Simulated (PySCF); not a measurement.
Gas-phase reaction: SiH₃Cl + 2 SiCl₃ = 3 SiHCl + 4 Cl

Computed with PySCF and rigid-rotor harmonic-oscillator thermochemistry at 1 bar. † marks an energy on the PBE0/def2-TZVP geometry and frequencies. MP2 freezes the core. Open shells (unrestricted): SiCl₃ (multiplicity 2), Cl (multiplicity 2); the rest are closed-shell singlets. Spin-orbit splitting is ignored; it lowers the true energy and changes the entropy of Cl. SiHCl: computed as isolated molecules; such fragments, hydroxides, amides, oligomers or adducts are transient or little studied in the gas. MP2 isn't extrapolated to the basis-set limit.

MP2/def2-SVP† gives ΔH°(298 K) = 1395 kJ.

Problem. What do M06-2X/def2-TZVP†, PBE0/def2-SVP†, HF/def2-TZVP† give?

Solution. M06-2X/def2-TZVP†: 1465 kJ; PBE0/def2-SVP†: 1449 kJ; HF/def2-TZVP†: 1184 kJ. For scale, ΔH°(298 K) is 1395 kJ at this level, 1443 kJ at ωB97M-V/def2-TZVP†, and runs from 1099 to 1688 kJ over the 20 levels computed.
